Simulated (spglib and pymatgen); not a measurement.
A powder of Nd₃CuSnSe₇ is hexagonal.

Simulated powder pattern, Cu Kα, λ = 1.54184 Å (kinematic, ideal powder, no thermal factors, no anomalous dispersion; the 18 strongest lines at most, above 1 %, up to 2θ = 90°):

| 2θ (°) | I/Imax (%) |
|---|---|
| 23.93 | 59 |
| 28.12 | 24 |
| 29.35 | 46 |
| 29.79 | 54 |
| 32.50 | 42 |
| 33.84 | 100 |
| 34.36 | 58 |
| 35.27 | 38 |
| 38.10 | 28 |
| 38.45 | 39 |
| 41.87 | 15 |
| 44.56 | 29 |
| 45.70 | 20 |
| 47.32 | 21 |
| 47.62 | 21 |
| 52.14 | 17 |
| 52.60 | 15 |
| 63.62 | 18 |

### Question
Index the lines and give the lattice centring and cell parameters.

### Answer
Centring P, a = b = 10.5953 Å, c = 6.3462 Å, α = β = 90.00°, γ = 120.00°. Lines: 23.93° (2 0 -2 1), 28.12° (0002), 29.35° (2 1 -3 1)+(1 2 -3 1), 29.79° (1 0 -1 2), 32.50° (3 0 -3 1), 33.84° (2 2 -4 0), 34.36° (2 0 -2 2), 35.27° (3 1 -4 0)+(1 3 -4 0), 38.10° (1 3 -4 1)+(3 1 -4 1), 38.45° (2 1 -3 2)+(1 2 -3 2), 41.87° (4 0 -4 1), 44.56° (2 2 -4 2), 45.70° (3 1 -4 2)+(1 3 -4 2), 47.32° (2 0 -2 3), 47.62° (4 1 -5 1)+(1 4 -5 1), 52.14° (3 2 -5 2)+(2 3 -5 2), 52.60° (3 0 -3 3), 63.62° (1 5 -6 2)+(5 1 -6 2). The structure behind the pattern has space group P6₃ (No. 173); the lines alone need not fix it.

Coordinates from mp-18303 of the Materials Project (computed, not measured). Analysis: spglib and pymatgen, 0.01 Å.
